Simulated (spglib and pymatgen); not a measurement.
Space group P6₃mc (No. 186); a = b = 4.7443 Å, c = 7.7075 Å, α = β = 90.00°, γ = 120.00°

```json
[
 {"atom": "Nd", "site": "2a", "symmetry": "3m.", "x": "0.0000", "y": "0.0000", "z": "0.2440"},
 {"atom": "Sn", "site": "2b", "symmetry": "3m.", "x": "0.3333", "y": "0.6667", "z": "0.4688"},
 {"atom": "Au", "site": "2b", "symmetry": "3m.", "x": "0.3333", "y": "0.6667", "z": "0.0612"}
]
```

Question: List all atoms of the conventional cell.

Answer: 6 atoms, in fractional coordinates:

```csv
atom,x,y,z
Nd,0.0000,0.0000,0.2440
Nd,0.0000,0.0000,0.7440
Sn,0.3333,0.6667,0.4688
Sn,0.6667,0.3333,0.9688
Au,0.3333,0.6667,0.0612
Au,0.6667,0.3333,0.5612
```

Coordinates from mp-5646 of the Materials Project (computed, not measured). Analysis: spglib and pymatgen, 0.01 Å.
